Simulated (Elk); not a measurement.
## Polar Kerr effect of Mn3Sb

Wanted: σ_xx, σ_xy and the Kerr angle of Mn3Sb with spin–orbit coupling.

Main program and level: Elk 11.2.3 (patched build); PBE; all-electron APW+lo, Dirac cores, scalar-relativistic bands with second-variational spin-orbit coupling.

### Step 1. Set-up

It takes space group Pm-3m (No. 221, cubic). Conventional cell: a = 4.002 Å, b = 4.002 Å, c = 4.002 Å, α = 90.00°, β = 90.00°, γ = 90.00°. Nearest to Mn lie 4 Sb at 2.83 Å and 8 Mn at 2.83 Å. Sb has 12 Mn at 2.83 Å nearest. Farther neighbours are not listed.

### Step 2. Self-consistent run

In a ferromagnet the Kerr effect comes from exchange splitting and spin–orbit coupling together. The parallel order is imposed here; no other order was tried.

In this input [001] lies along z, the axis of the moments and of the light.

The last three numbers of an atom's line are a seed field in its sphere. It points against the wanted moment and shrinks by the factor reducebf each loop.

elk.in reads:

```
tasks
  0
  15

xctype
  20

rgkmax
  7.0

nempty
  14

swidth
  0.003

reducebf
  0.5

epsengy
  1e-05

maxscl
  100

lmaxi
  3

spinpol
  .true.

spinorb
  .true.

cmagz
  .true.

sppath
  './'

avec
  7.56211703291 0.00000000000 0.00000000000
  0.00000000000 7.56211703291 0.00000000000
  0.00000000000 0.00000000000 7.56211703291

atoms
  2
  'Mn.in'
  3
  0.0000000000 0.5000000000 0.5000000000   0.000000 0.000000 -0.262500
  0.5000000000 0.0000000000 0.5000000000   0.000000 0.000000 -0.262500
  0.5000000000 0.5000000000 0.0000000000   0.000000 0.000000 -0.262500
  'Sb.in'
  1
  0.0000000000 0.0000000000 0.0000000000   0.000000 0.000000 0.000000

ngridk
  6 6 6
```

On the command line:

```console
> OMP_NUM_THREADS=4 elk
```

Numbers of over 12 decimals in the logs are rounded to 6 here.

The log of the run:

```text
Warning(gndstate): core states of species 2 leak from the muffin-tin :   0.7928171812E-03
Warning(chksvso): spin-orbit splittings by the second variation are low [figures from our tests cut]: local-orbitals by j (lorbdm 7 and 8, zora) mend levels alone

--- INFO.OUT ---
┌─────────────────────────┐
│ Elk code version 11.2.3 │
└─────────────────────────┘

All units are atomic (Hartree, Bohr, etc.)

┌─────────────────────────────────────────────────┐
│ Ground-state run starting from atomic densities │
└─────────────────────────────────────────────────┘

Lattice vectors :
   7.562117033       0.000000000       0.000000000
   0.000000000       7.562117033       0.000000000
   0.000000000       0.000000000       7.562117033

Species : 1 (Mn)
 parameters loaded from : Mn.in
 name : manganese
 nuclear charge    :   -25.00000000
 electronic charge :    25.00000000
 atomic mass :    100145.9370
 muffin-tin radius :    2.400000000
 number of radial points in muffin-tin :    993
 inner part over the whole radius :   0.9953723401E-02
 number on inner part of muffin-tin    :    700
 approximate nuclear radius :   0.7074591925E-04
 number of mesh points to nuclear radius :    330
 atomic positions (lattice), magnetic fields (Cartesian) :
  1 :   0.00000000  0.50000000  0.50000000    0.00000000  0.00000000 -0.26250000
  2 :   0.50000000  0.00000000  0.50000000    0.00000000  0.00000000 -0.26250000
  3 :   0.50000000  0.50000000  0.00000000    0.00000000  0.00000000 -0.26250000

Species : 2 (Sb)
 parameters loaded from : Sb.in
 name : antimony
 nuclear charge    :   -51.00000000
 electronic charge :    51.00000000
 atomic mass :    221954.9021
 muffin-tin radius :    2.600000000
 number of radial points in muffin-tin :   1193
 inner part over the whole radius :   0.9886087340E-02
 number on inner part of muffin-tin    :    850
 approximate nuclear radius :   0.8886795689E-04
 number of mesh points to nuclear radius :    429
 atomic positions (lattice), magnetic fields (Cartesian) :
  1 :   0.00000000  0.00000000  0.00000000    0.00000000  0.00000000  0.00000000

Total number of atoms per unit cell :    4
Total muffin-tin volume :    247.3396840
 ratio of muffin-tin to unit cell volume :   0.5719573149

Spin treatment :
 spin-polarised
 spin-orbit coupling
 global magnetic field (Cartesian) :    0.000000000       0.000000000       0.000000000
 collinear magnetisation in z-direction

Number of Bravais lattice symmetries :   48
Number of crystal symmetries         :    8
Crystal has inversion symmetry
Real symmetric eigensolver will be used

k-point grid :      6     6     6
k-point offset :    0.000000000       0.000000000       0.000000000
k-point set is reduced with full crystal symmetry group
Total number of k-points :       44

Muffin-tin radius times maximum |G+k| :    7.000000000
 using average radius
Maximum |G+k| for APW functions       :    2.857142857
Maximum (1/2)|G+k|²                   :    4.081632653
Maximum |G| for potential and density :    12.00000000
Constant for pseudocharge density :    8
 order of it for each species :   15  15
 order of it for pair densities of each species (exact exchange by exxq0 0: 15) :    9  11
Radial integration step length :    1

G-vector grid sizes :     30    30    30
Number of G-vectors :    12557

Maximum angular momentum used for
 APW functions            :    8
 outer part of muffin-tin :    6
 inner part of muffin-tin :    3

Number of empty states         :     56
Total number of valence states :    174
Total number of core states    :     66

Third-order local-orbitals added for an l without core states : T
Total number of local-orbitals :     84

Exchange-correlation functional :     20     0     0
 Perdew-Burke-Ernzerhof, Phys. Rev. Lett. 77, 3865 (1996)
 gradient requirement :    1
 generalised gradient approximation (GGA)

Smearing type :    3
 Fermi-Dirac
Smearing width :   0.3000000000E-02
Effective electronic temperature (K) :    947.3250744

Mixing type :    3
 Broyden mixing, J. Phys. A: Math. Gen. 17, L317 (1984)

Kohn-Sham potential initialised from atomic data

┌──────────────────────────────┐
│ Self-consistent loop started │
└──────────────────────────────┘

┌─────────────────┐
│ Loop number : 1 │
└─────────────────┘

Energies :
 Fermi                       :     0.173958
 sum of occupied eigenvalues :     -5953.1009515150
 electron kinetic            :      10359.369136006
 core electron kinetic       :      9856.6858089700
 Coulomb                     :     -19991.826499869
 Coulomb potential           :     -15877.223710913
 nuclear-nuclear             :     -1278.7747728184
 electron-nuclear            :     -21587.248246758
 Hartree                     :      2874.1965197069
 Madelung                    :     -12053.214644413
 xc potential                :     -434.86510018124
 xc effective B-field        :    -0.420500
 external B-field            :      0.000000
 exchange                    :     -321.62055118380
 correlation                 :     -6.192061
 electron entropic           :    -0.39192559795501E-02
 total energy                :     -9960.2738957949
 (external B-field energy excluded from total)

Density of states at Fermi energy :    133.9844353
 (states/Hartree/unit cell)

Estimated indirect band gap :   0.1063034557E-02
 from k-point 27 to k-point 21
Estimated direct band gap   :   0.3815746493E-02
 at k-point 23

Charges :
 core                        :    66.00000000
 valence                     :    60.00000000
 interstitial                :    5.497984596
 muffin-tins (core leakage)
  species : 1 (Mn)
   atom 1                    :    23.91058884     ( -0.2246773754E-06)
   atom 2                    :    23.91058884     ( -0.2246773754E-06)
   atom 3                    :    23.91089654     ( -0.2246773754E-06)
  species : 2 (Sb)
   atom 1                    :    48.76994118     (  0.8495246053E-03)
 total in muffin-tins        :    120.5020154
 total calculated charge     :    125.9986656
 total charge                :    126.0000000
 error                       :   0.1334405958E-02

Moments :
 interstitial                :   0.8883004796E-01
 muffin-tins
  species : 1 (Mn)
   atom 1                    :    2.696831142
   atom 2                    :    2.696831142
   atom 3                    :    2.697270434
  species : 2 (Sb)
   atom 1                    :  -0.1277040804
 total in muffin-tins        :    7.963228637
 total moment                :    8.052058685

[... earlier loops left out ...]

┌──────────────────┐
│ Loop number : 39 │
└──────────────────┘

Energies :
 Fermi                       :     0.307924
 sum of occupied eigenvalues :     -5941.0067822776
 electron kinetic            :      10360.546374017
 core electron kinetic       :      9856.5041631631
 Coulomb                     :     -19992.349696029
 Coulomb potential           :     -15874.978170665
 nuclear-nuclear             :     -1278.7747728184
 electron-nuclear            :     -21590.315263235
 Hartree                     :      2876.7403400248
 Madelung                    :     -12054.860610696
 xc potential                :     -426.12322711563
 xc effective B-field        :    -0.451759
 external B-field            :      0.000000
 exchange                    :     -321.56827823287
 correlation                 :     -6.188945
 electron entropic           :    -0.42502368376365E-02
 total energy                :     -9959.5647956913
 (external B-field energy excluded from total)

Density of states at Fermi energy :    144.4365430
 (states/Hartree/unit cell)

Estimated indirect band gap :   0.5720169142E-04
 from k-point 35 to k-point 7
Estimated direct band gap   :   0.1227424207E-02
 at k-point 38

Charges :
 core                        :    66.00000000
 valence                     :    60.00000000
 interstitial                :    5.503006209
 muffin-tins (core leakage)
  species : 1 (Mn)
   atom 1                    :    23.77715517     ( -0.2246773416E-06)
   atom 2                    :    23.77715517     ( -0.2246773416E-06)
   atom 3                    :    23.77726914     ( -0.2246775317E-06)
  species : 2 (Sb)
   atom 1                    :    49.16541431     (  0.7928171812E-03)
 total in muffin-tins        :    120.4969938
 total calculated charge     :    125.9987416
 total charge                :    126.0000000
 error                       :   0.1258391451E-02

Moments :
 interstitial                :   0.1059284491
 muffin-tins
  species : 1 (Mn)
   atom 1                    :    2.787007941
   atom 2                    :    2.787007941
   atom 3                    :    2.787424243
  species : 2 (Sb)
   atom 1                    :  -0.1778229498
 total in muffin-tins        :    8.183617175
 total moment                :    8.289545624

┌──────────────────────────────┐
│ Self-consistent loop stopped │
└──────────────────────────────┘

Warning : core states of species 2 leak from the muffin-tin :   0.7928171812E-03

Wrote STATE.OUT
```

Elapsed: 11 min, on 4 threads of Arm Neoverse V1, shared host; peak memory 0.48 GiB.

Spin moment in the muffin-tin sphere by atom:

| atom | spin moment in the muffin-tin sphere (μB) |
| --- | --- |
| Mn1 | 2.79 |
| Mn2 | 2.79 |
| Mn3 | 2.79 |
| Sb4 | -0.18 |

Read from the output:

```yaml
density_of_states_at_the_fermi_level: 5.308 states/eV/cell
moment_between_the_spheres: 0.1059 μB
magnetization: 8.290 μB
final_state: ferromagnetic
```

After 39 cycles the largest moment stands at 2.79 μB.

Orbital moment <L> in the sphere by atom:

| atom | x (μB) | y (μB) | z (μB) | size |
| --- | --- | --- | --- | --- |
| Mn1 | 0.0000 | 0.0000 | 0.0099 | 0.0099 |
| Mn2 | 0.0000 | 0.0000 | 0.0099 | 0.0099 |
| Mn3 | 0.0000 | 0.0000 | 0.0170 | 0.0170 |
| Sb4 | 0.0000 | 0.0000 | -0.0009 | 0.0009 |

### Step 3. States and momentum matrix elements on a finer mesh

Optical spectra need more k points than the density, so the states are solved once on a finer mesh in the saved potential.

elk.in reads:

```
tasks
  1
  120

xctype
  20

rgkmax
  7.0

nempty
  14

swidth
  0.003

reducebf
  0.5

epsengy
  1e-05

maxscl
  1

lmaxi
  3

spinpol
  .true.

spinorb
  .true.

cmagz
  .true.

sppath
  './'

avec
  7.56211703291 0.00000000000 0.00000000000
  0.00000000000 7.56211703291 0.00000000000
  0.00000000000 0.00000000000 7.56211703291

atoms
  2
  'Mn.in'
  3
  0.0000000000 0.5000000000 0.5000000000   0.000000 0.000000 -0.000262
  0.5000000000 0.0000000000 0.5000000000   0.000000 0.000000 -0.000262
  0.5000000000 0.5000000000 0.0000000000   0.000000 0.000000 -0.000262
  'Sb.in'
  1
  0.0000000000 0.0000000000 0.0000000000   0.000000 0.000000 0.000000

ngridk
  10 10 10
```

On the command line:

```console
> OMP_NUM_THREADS=4 elk
```

The log of the run:

```text
Warning(gndstate): core states of species 2 leak from the muffin-tin :   0.7928171775E-03
Warning(chksvso): spin-orbit splittings by the second variation are low [figures from our tests cut]: local-orbitals by j (lorbdm 7 and 8, zora) mend levels alone

--- INFO.OUT ---
┌─────────────────────────┐
│ Elk code version 11.2.3 │
└─────────────────────────┘

All units are atomic (Hartree, Bohr, etc.)

┌──────────────────────────────────────────┐
│ Ground-state run resuming from STATE.OUT │
└──────────────────────────────────────────┘

Lattice vectors :
   7.562117033       0.000000000       0.000000000
   0.000000000       7.562117033       0.000000000
   0.000000000       0.000000000       7.562117033

Species : 1 (Mn)
 muffin-tin radius :    2.400000000
 atomic positions (lattice), magnetic fields (Cartesian) :
  1 :   0.00000000  0.50000000  0.50000000    0.00000000  0.00000000  0.00000000
  2 :   0.50000000  0.00000000  0.50000000    0.00000000  0.00000000  0.00000000
  3 :   0.50000000  0.50000000  0.00000000    0.00000000  0.00000000  0.00000000

Species : 2 (Sb)
 muffin-tin radius :    2.600000000
 atomic positions (lattice), magnetic fields (Cartesian) :
  1 :   0.00000000  0.00000000  0.00000000    0.00000000  0.00000000  0.00000000

Total number of atoms per unit cell :    4
Total muffin-tin volume :    247.3396840
 ratio of muffin-tin to unit cell volume :   0.5719573149

Spin treatment :
 spin-polarised
 spin-orbit coupling
 global magnetic field (Cartesian) :    0.000000000       0.000000000       0.000000000
 collinear magnetisation in z-direction

Number of Bravais lattice symmetries :   48
Number of crystal symmetries         :    8
Crystal has inversion symmetry
Real symmetric eigensolver will be used

[...]
Coulomb potential           :     -15874.992174698
 nuclear-nuclear             :     -1278.7747728184
 electron-nuclear            :     -21590.257533316
 Hartree                     :      2876.7022415966
 Madelung                    :     -12054.833977188
 xc potential                :     -426.08752310715
 xc effective B-field        :    -0.449233
 external B-field            :      0.000000
 exchange                    :     -321.56489970510
 correlation                 :     -6.189100
 electron entropic           :    -0.41989361100713E-02
 total energy                :     -9959.5651105456
 (external B-field energy excluded from total)

Density of states at Fermi energy :    142.1788051
 (states/Hartree/unit cell)

Estimated indirect band gap :   0.1484182693E-03
 from k-point 76 to k-point 149
Estimated direct band gap   :   0.2754608020E-02
 at k-point 128

Charges :
 core                        :    66.00000000
 valence                     :    60.00000000
 interstitial                :    5.503831232
 muffin-tins (core leakage)
  species : 1 (Mn)
   atom 1                    :    23.77728098     ( -0.2246773398E-06)
   atom 2                    :    23.77728098     ( -0.2246773398E-06)
   atom 3                    :    23.77739314     ( -0.2246773487E-06)
  species : 2 (Sb)
   atom 1                    :    49.16421366     (  0.7928171775E-03)
 total in muffin-tins        :    120.4961688
 total calculated charge     :    125.9987246
 total charge                :    126.0000000
 error                       :   0.1275423366E-02

Moments :
 interstitial                :   0.1010348111
 muffin-tins
  species : 1 (Mn)
   atom 1                    :    2.777926678
   atom 2                    :    2.777926678
   atom 3                    :    2.778324589
  species : 2 (Sb)
   atom 1                    :  -0.1793314844
 total in muffin-tins        :    8.154846459
 total moment                :    8.255881271

┌──────────────────────────────┐
│ Self-consistent loop stopped │
└──────────────────────────────┘

Warning : core states of species 2 leak from the muffin-tin :   0.7928171775E-03
```

Run time: 2.2 min. Hardware: 4 threads; peak memory 0.76 GiB.

Numbers from this step:

```
magnetization  : 8.256 μB
largest moment : 2.778 μB
```

### Step 4. Optics with a broadening of 0.20 eV

The broadening stands for the lifetime of the excited states; it lowers and widens the peaks.

Edit elk.in of step 3 so:

```diff
@@ -1,4 +1,4 @@
 tasks
-  1
-  120
+  121
+  122
 
@@ -14,3 +14,3 @@
 swidth
-  0.003
+  0.0075
 
@@ -23,3 +23,3 @@
 maxscl
-  1
+  100
 
@@ -36,2 +36,5 @@
   .true.
+
+intraband
+  .false.
 
@@ -58 +61,10 @@
   10 10 10
+
+wplot
+  240 100 0
+  0.00000 0.30000
+
+optcomp
+  1 1
+  1 2
+  3 3
```

On the command line:

```console
> OMP_NUM_THREADS=4 elk
```

The log of the run:

```text
┌─────────────────────────────────┐
│ Elk code version 11.2.3 started │
└─────────────────────────────────┘

Info(readinput): the functional depends on the density's gradient
 muffin-tin radial points multiplied by    2.00000
 (not where nrmtscf is given)

┌────────────────────┐
│ Current task : 121 │
└────────────────────┘

Info(dielectric):
 dielectric tensor written to EPSILON_ij.OUT
 optical conductivity written to SIGMA_ij.OUT
 for components
  i = 1, j = 1
  i = 1, j = 2
  i = 3, j = 3

┌────────────────────┐
│ Current task : 122 │
└────────────────────┘

Warning(chksvso): spin-orbit splittings by the second variation are low [figures from our tests cut]: local-orbitals by j (lorbdm 7 and 8, zora) mend levels alone

Info(dielectric):
 dielectric tensor written to EPSILON_ij.OUT
 optical conductivity written to SIGMA_ij.OUT
 for components
  i = 1, j = 1
  i = 1, j = 2

Info(moke):
 complex Kerr angle in degrees written to KERR.OUT

┌──────────────────┐
│ Elk code stopped │
└──────────────────┘
```

Run time: 74 s. Hardware: 4 threads; peak memory 0.05 GiB; 4.9 min of CPU time.

Intraband term left out, so in a metal the low energies lack the Drude part. Table of polar Kerr angle by photon energy; values in degrees:

| photon energy (eV) | rotation | ellipticity |
| --- | --- | --- |
| 0.0 | 0 | 0 |
| 0.2 | 0.302 | -0.162 |
| 0.4 | 0.419 | -0.0886 |
| 0.6 | 0.449 | -0.00873 |
| 0.8 | 0.423 | 0.0647 |
| 1.0 | 0.370 | 0.0847 |
| 1.2 | 0.347 | 0.0295 |
| 1.4 | 0.436 | 0.0457 |
| 1.6 | 0.443 | 0.126 |
| 1.8 | 0.365 | 0.170 |
| 2.0 | 0.365 | 0.130 |
| 2.2 | 0.400 | 0.172 |
| 2.4 | 0.383 | 0.238 |
| 2.6 | 0.309 | 0.301 |
| 2.8 | 0.207 | 0.290 |
| 3.0 | 0.121 | 0.222 |
| 3.2 | 0.116 | 0.0832 |
| 3.4 | 0.244 | 0.0259 |
| 3.6 | 0.289 | 0.0937 |
| 3.8 | 0.281 | 0.0733 |
| 4.0 | 0.379 | 0.0879 |
| 4.2 | 0.395 | 0.179 |
| 4.4 | 0.402 | 0.256 |
| 4.6 | 0.277 | 0.290 |
| 4.8 | 0.329 | 0.186 |
| 5.0 | 0.436 | 0.287 |
| 5.2 | 0.453 | 0.445 |
| 5.4 | 0.287 | 0.658 |
| 5.6 | -0.00124 | 0.654 |
| 5.8 | -0.170 | 0.381 |
| 6.0 | 0.00850 | 0.282 |
| 6.2 | -0.0130 | 0.330 |
| 6.4 | -0.0530 | 0.309 |
| 6.6 | -0.0783 | 0.247 |
| 6.8 | -0.0398 | 0.250 |
| 7.0 | -0.124 | 0.229 |
| 7.2 | -0.107 | 0.109 |
| 7.4 | -0.0338 | 0.110 |
| 7.6 | -0.0480 | 0.0716 |
| 7.8 | 0.0396 | 0.0571 |
| 8.0 | 0.104 | 0.0996 |

(Part 1 of 2 ends here.)

[Logs and program files are shortened in this print: banners, set-up blocks, solver, clock and traceback lines can be left out without a mark of their own.]

[Logs are printed without paths, hosts, clocks, repeated set-up lines and the standing remarks that a program may print on its own settings, such as how far it seeks lower states.]

[Hosts, paths, dates, database ids (printed as entryN), source tags and the programs' standing remarks are cut or masked in the printed files.]

[Where a cell is said to come from a database of computed structures, the database is the Materials Project.]
